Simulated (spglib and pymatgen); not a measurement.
Space group Cm (No. 8); a = 13.3104 Å, b = 4.0146 Å, c = 5.6926 Å, α = γ = 90.00°, β = 115.30°

| atom | site | symmetry | x | y | z |
|---|---|---|---|---|---|
| Zn | 2a | m | 0.1637 | 0.5000 | 0.6646 |
| Ga | 2a | m | 0.3356 | 0.0000 | 0.3249 |
| Cu | 2a | m | 0.0002 | 0.0000 | 0.0064 |
| Se | 2a | m | 0.4996 | 0.0000 | 0.2434 |
| Se | 2a | m | 0.1645 | 0.0000 | 0.9213 |
| Se | 2a | m | 0.3365 | 0.5000 | 0.5892 |

### Question
List the strongest reflections for Cu Kα radiation (λ = 1.54184 Å).

### Answer
Simulated powder pattern, Cu Kα, λ = 1.54184 Å (kinematic, ideal powder, no thermal factors, no anomalous dispersion; the 30 strongest lines at most, above 1 %, up to 2θ = 90°):

```tsv
2θ (°)	I/Imax (%)	hkl
27.18	100	(-1 1 1)
27.19	48	(201)
27.20	49	(-4 0 1)
45.11	48	(112)
45.12	48	(-5 1 2)
45.17	24	(020)
45.21	24	(600)
53.41	21	(-3 1 3)+(003)
53.42	7.4	(-6 0 3)
53.53	28	(-4 2 1)+(221)
53.55	15	(511)
53.56	14	(-7 1 1)
65.60	7.4	(-4 0 4)
65.83	15	(620)
72.48	5.9	(023)
72.49	11	(-6 2 3)+(313)
72.52	5.3	(-9 1 3)
72.57	5.7	(-1 3 1)
83.22	7.5	(-4 2 4)
83.23	3.8	(204)
83.26	3.7	(-10 0 4)
83.35	7.7	(132)
83.36	7.6	(-5 3 2)
83.40	7.6	(712)
83.43	7.5	(-11 1 2)
89.47	4.9	(-5 1 5)+(-2 0 5)
89.76	3.4	(531)
89.77	3.3	(-7 3 1)
89.80	3.1	(821)
89.81	3.2	(-10 2 1)
```

Structure: Materials Project mp-1215574, relaxed with DFT. Analysis: spglib and pymatgen, 0.01 Å.
